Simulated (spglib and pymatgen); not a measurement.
Space group R-3m, hexagonal axes (No. 166); a = 5.670 Å, b = 5.670 Å, c = 27.076 Å, α = 90.00°, β = 90.00°, γ = 120.00°

| atom | site | symmetry | x | y | z |
|---|---|---|---|---|---|
| K | 6c | 3m | 0.0000 | 0.0000 | 0.2075 |
| K | 6c | 3m | 0.0000 | 0.0000 | 0.3903 |
| Hg | 3a | -3m | 0.0000 | 0.0000 | 0.0000 |
| P | 6c | 3m | 0.0000 | 0.0000 | 0.0884 |

### Question
Generate every atomic position in the conventional cell.

### Answer
21 atoms, in fractional coordinates:

| atom | x | y | z |
|---|---|---|---|
| K | 0.0000 | 0.0000 | 0.2075 |
| K | 0.0000 | 0.0000 | 0.7925 |
| K | 0.3333 | 0.6667 | 0.4592 |
| K | 0.3333 | 0.6667 | 0.8742 |
| K | 0.6667 | 0.3333 | 0.1258 |
| K | 0.6667 | 0.3333 | 0.5408 |
| K | 0.0000 | 0.0000 | 0.3903 |
| K | 0.0000 | 0.0000 | 0.6097 |
| K | 0.3333 | 0.6667 | 0.0570 |
| K | 0.3333 | 0.6667 | 0.2764 |
| K | 0.6667 | 0.3333 | 0.7236 |
| K | 0.6667 | 0.3333 | 0.9430 |
| Hg | 0.0000 | 0.0000 | 0.0000 |
| Hg | 0.3333 | 0.6667 | 0.6667 |
| Hg | 0.6667 | 0.3333 | 0.3333 |
| P | 0.0000 | 0.0000 | 0.0884 |
| P | 0.0000 | 0.0000 | 0.9116 |
| P | 0.3333 | 0.6667 | 0.5783 |
| P | 0.3333 | 0.6667 | 0.7551 |
| P | 0.6667 | 0.3333 | 0.2449 |
| P | 0.6667 | 0.3333 | 0.4217 |

The structure is the DFT-relaxed one (GGA, GGA+U or r2SCAN) of Materials Project entry mp-8753. By spglib and pymatgen, symprec 0.01 Å.
